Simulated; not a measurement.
An input for the program (KBaBiWO6 (F-43m)):

```yaml
crystal:
  lattice:
    - [0.0, 4.2993894, 4.2993894]
    - [4.2993894, 0.0, 4.2993894]
    - [4.2993894, 4.2993894, 0.0]
  atoms:
    - { symbol: K, position: [0.75, 0.75, 0.75] }
    - { symbol: Ba, position: [0.25, 0.25, 0.25] }
    - { symbol: Bi, position: [0.0, 0.0, 0.0] }
    - { symbol: W, position: [0.5, 0.5, 0.5] }
    - { symbol: O, position: [0.7256740377, 0.2743259623, 0.2743259623] }
    - { symbol: O, position: [0.2743259623, 0.7256740377, 0.7256740377] }
    - { symbol: O, position: [0.7256740377, 0.7256740377, 0.2743259623] }
    - { symbol: O, position: [0.2743259623, 0.2743259623, 0.7256740377] }
    - { symbol: O, position: [0.2743259623, 0.7256740377, 0.2743259623] }
    - { symbol: O, position: [0.7256740377, 0.2743259623, 0.7256740377] }
kpoints:
  mp_grid: { grid: [4, 4, 4] }
hamiltonian:
  xc: pbe
  pseudopotentials: { kind: paw, paw: { folder: soft_1 } }
scf:
  occupations: { method: fixed }
gw:
  n_empty_bands: 258
  ecut_chi: 150
  qp_bands: [v1, c1]
  qp_kpoints: []
  bse:
    transition_bands: [v18, c7]
    qp_source: scissors
    spin: singlet
    broadening: 0.3
    e_max: 9
    de: 0.1
    n_excitons: 12
    scissors: 0.899
```

```sh
dft run input.yaml --threads 2 --pin off --max-ram 92160MiB --backend cuda --events-out ev --progress --plain --runs-dir out --devices 1 --max-vram 13GiB
```

Question: How long will it take on 1 × NVIDIA H100 80GB HBM3 (shared by 6 runs) with 2 threads of AMD EPYC 7R13 (Zen 3), shared host, and how much memory?

It took 25 s; on shared hardware allow 12 s to 50 s. Peak host memory was 2.3 GiB. The sizes that set the cost: 3119 plane waves a state, 8 irreducible k points, 300 bands summed, 645 plane waves in the screening, 8298 rows in the electron-hole matrix and 10 SCF cycles.

The kernel grows as the square of the matrix size, and full diagonalisation as its cube.

[Paths, hosts, dates, memory and timing lines, banners, echoed tables and standing remarks are left out of the program output.]

[Logs are printed without paths, hosts, clocks, repeated set-up lines and the standing remarks that a program may print on its own settings, such as how far it seeks lower states.]

[Runs of the session that timed out or met a known fault of the program may be left out.]

[Cells called generated may have been cut or substituted from an entry of the Crystallography Open Database or the Materials Project.]

[Hosts, paths, dates, database ids (printed as entryN), source tags and the programs' standing remarks are cut or masked in the printed files.]
